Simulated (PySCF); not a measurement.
Gas-phase reaction: 3 WOCl4 + 2 FO = 2 WCl6 + WO2F2 + 3 O

Energies from PySCF (xtb for GFN2), thermal terms from the rigid-rotor harmonic-oscillator model, ideal gas at 1 bar. † marks an energy on the PBE0/def2-TZVP geometry and frequencies; other levels use their own. MP2 and CCSD(T) freeze the core. Open shells (unrestricted): FO (multiplicity 2), O (multiplicity 3); the rest are closed-shell singlets. GFN2 has no spin-polarisation term. Spin-orbit splitting is ignored; it lowers the true energy and changes the entropy of FO, O. W: scalar-relativistic def2 core potential, no spin-orbit coupling. WO2F2: computed as isolated molecules; such fragments, hydroxides, amides, oligomers or adducts are transient or little studied in the gas. MP2 isn't extrapolated to the basis-set limit. CCSD(T) isn't extrapolated to the basis-set limit. Warning, large T1 diagnostic: WCl6, WO2F2, WOCl4 (CCSD(T)/def2-SVP†). Warning, point group unlike the PBE0 one: WO2F2 (GFN2-xTB).

```
level               ΔH°(298 K), kJ
------------------  --------------
BLYP/def2-TZVP†                  …
CCSD(T)/def2-SVP†              265
GFN2-xTB                      1011
M06-2X/def2-TZVP†              388
MP2/def2-SVP†                  299
MP2/def2-TZVPP†                  …
PBE0/def2-SVP†                 358
PBE0/def2-TZVP                   …
LDA/def2-TZVP†                 604
ωB97M-V/def2-TZVP†             393
ωB97X-V/def2-TZVP†               …
```

**Question.** Fill in the missing entries.

**Answer.** 
- BLYP/def2-TZVP†, ΔH°(298 K), kJ: 443
- MP2/def2-TZVPP†, ΔH°(298 K), kJ: 373
- PBE0/def2-TZVP, ΔH°(298 K), kJ: 375
- ωB97X-V/def2-TZVP†, ΔH°(298 K), kJ: 423
